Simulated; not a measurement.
Output of an unnamed-code run (abridged):

```
WARN dft: RAYON_NUM_THREADS=1 ignored (pool sized by the plan → 1); use --threads N
Pseudopotentials: kind: paw
Pseudopotential: Mo, paw, valence charge 14
Crystal: 1 atoms, lattice volume = 15.395 Å³
Basis set: ecut = 420.4159175005146 eV, 321 PW (Γ)
Bands: 11, of which v1, the nominal top of the filled ones, is band 7 counted from 1 (6 counted from 0)
Symmetry: 48 space group operations
Space group: Im-3m (ITA 229), of the structure as read, at distance tolerance 2.5e-5 Å
k-points: 120 of 3375
PAW frozen core: Mo, regenerated for the run's functional, and the local potential with it
Initial density: superposition of atomic densities (chi_scale 0.1, normalization cell)
Initial wavefunctions: pseudopotential atomic-orbital guess
Eigensolver: davidson
Functional: x = slater, c = lda
SCF iter   1: F=—  HF=-4843.603344 eV  |F-HF|=—  |Δ(HF+E_count)|=         —  Δρ=1.10e-1  dr2=1.80e0  ethr=3.10e-3  ⟨swp⟩=5.0  Hψ=7337  notcnv=0
all-band conjugate gradients solve this SCF's bands
preconditioner: auto → none
SCF iter   2: F=—  HF=-4842.906467 eV  |F-HF|=—  |Δ(HF+E_count)|=   6.97e-1  Δρ=3.31e-2  dr2=5.54e-2  ethr=3.10e-3  ⟨swp⟩=2.1  Hψ=3464  notcnv=0  defer=3
SCF iter   3: F=—  HF=-4842.891200 eV  |F-HF|=—  |Δ(HF+E_count)|=   1.53e-2  Δρ=1.33e-2  dr2=8.84e-3  ethr=3.96e-4  ⟨swp⟩=1.0  Hψ=1397  notcnv=0  defer=3
SCF iter   4: F=—  HF=-4842.888624 eV  |F-HF|=—  |Δ(HF+E_count)|=   2.58e-3  Δρ=3.78e-4  dr2=6.22e-6  ethr=6.32e-5  ⟨swp⟩=1.4  Hψ=1569  notcnv=0  defer=3
SCF iter   5: F=—  HF=-4842.888643 eV  |F-HF|=—  |Δ(HF+E_count)|=   1.99e-5  Δρ=6.09e-5  dr2=1.03e-7  ethr=7.14e-10  ⟨swp⟩=7.0  Hψ=7423  notcnv=0
SCF iter   6: F=-4842.888643 eV  HF=-4842.888643 eV  |F-HF|=3.67e-9  |Δ(HF+E_count)|=   9.36e-9  Δρ=9.06e-6  dr2=5.29e-9  ethr=7.14e-10  ⟨swp⟩=4.0  Hψ=3935  notcnv=0
SCF 1 converged in 6 iterations: F = -4842.888643 eV  dr2 = 5.29e-9
SCF converged after 6 iterations
Free energy (F): -4842.888643 eV
Harris-Foulkes:  -4842.888643 eV  (|F-HF|=3.67e-9)
Internal energy: -4842.866254 eV  (E = F + TS)
E sigma→0 (E₀):  -4842.877449 eV
Entropy (-TS):   -0.022390 eV (-22.390 meV/atom)
Fermi energy:    21.129342 eV
--- Per-component energies (eV) ---
  E_band       = -53.437219
  E_kinetic    = 423.256949
  E_local      = -764.724890  (includes V_loc(G=0)·N_el)
  E_nonlocal   = 153.104053
  E_hartree    = 258.986858
  E_xc         = -175.584323
  E_vxc        = -219.836901  (∫ρ·V_xc dr)
  E_paw        = -3099.848672  (= ΣΔE_a)
  E_vpaw       = -163.208385  (= ΣTr[D̂ρ^β])
  E_aug_tail   = 0.000048  (compensation charges beyond the density's cutoff)
  E_ewald      = -1638.529092
  E_core_change = 0.472816  (= ΣΔE_core)
  E_smearing   = -0.022390  (= −TS)
  E_closure    = -0.000000  (closes the sum)
  Σ components = -4842.888643   (vs F -4842.888643, Δ=0.00e0)
--- Forces (eV/Å), atoms counted from 1 ---
  atom   1  Mo     0.00000000    -0.00000000     0.00000000
  max |Σ_I F_I| component: 5.65e-32 eV/Å
--- Stress (GPa, compression-positive) ---
       -5.833694       0.000000       0.000000
        0.000000      -5.833694       0.000000
        0.000000       0.000000      -5.833694
  P = ⅓ Tr σ = -5.8337 GPa (-58.337 kbar)
  The stress holds the Pulay correction. Without it, at fixed plane waves, as pw.x and ABINIT print it: P = -5.8376 GPa
--- Band table (eV; the first three rows and the last of 120) ---
  k-point 0: bands = ["-39.9803", "-13.2501", "-13.2501", "-13.2501", "13.8722", "19.7669", "19.7669", "19.7669", "22.8202", "22.8202", "35.9129"]
  k-point 1: bands = ["-39.9683", "-13.3189", "-13.2712", "-13.2506", "14.0725", "19.6538", "19.7483", "19.9561", "22.6547", "22.8234", "36.0622"]
  k-point 2: bands = ["-39.9343", "-13.5107", "-13.3306", "-13.2521", "14.6287", "19.3496", "19.6604", "20.5127", "22.3426", "22.8437", "36.3780"]
  k-point 119: bands = ["-39.5023", "-14.2692", "-14.2567", "-14.2567", "15.6498", "15.6862", "24.9583", "24.9583", "25.1718", "30.0414", "30.7323"]
```

The structure:

```xyz
1
Lattice="-1.5671 1.5671 1.5671 1.5671 -1.5671 1.5671 1.5671 1.5671 -1.5671" Properties=species:S:1:pos:R:3 pbc="T T T"
Mo     0.0000     0.0000     0.0000
```

**Question.** What input produced this log?

**Answer.** Other spellings and defaults could give the same log, and not every line can be read from it. The input that was run (DFT, LDA (PW92), plane waves, PAW files made with PBE):

Input for the unnamed code:
```yaml
# Mo
crystal:
  lattice:
    - [-1.56712500, 1.56712500, 1.56712500]
    - [1.56712500, -1.56712500, 1.56712500]
    - [1.56712500, 1.56712500, -1.56712500]
  atoms:
    - { symbol: Mo, position: [0.00000000, 0.00000000, 0.00000000] }
basis:
  ecutwfc: 30.9 Ry
kpoints:
  mp_grid: { grid: [15, 15, 15] }
hamiltonian:
  xc: lda
  pseudopotentials: { paw: { folder: ./paw }, kind: paw }
scf:
  occupations: { method: fermi_dirac, width: 0.0073 Ry }
output:
  forces: true
  eigenvalues: true
  stress: true
```

The starting cell has typed, rounded lattice constants, without a prior relaxation at this level. Its lattice was rescaled by up to half a per cent. Spin polarisation is off. With a pressure of about -6 GPa the cell is away from its equilibrium volume at this level. The unnamed code's pressure includes its estimate of the finite-basis (Pulay) stress.

The unnamed code is an electronic-structure program.
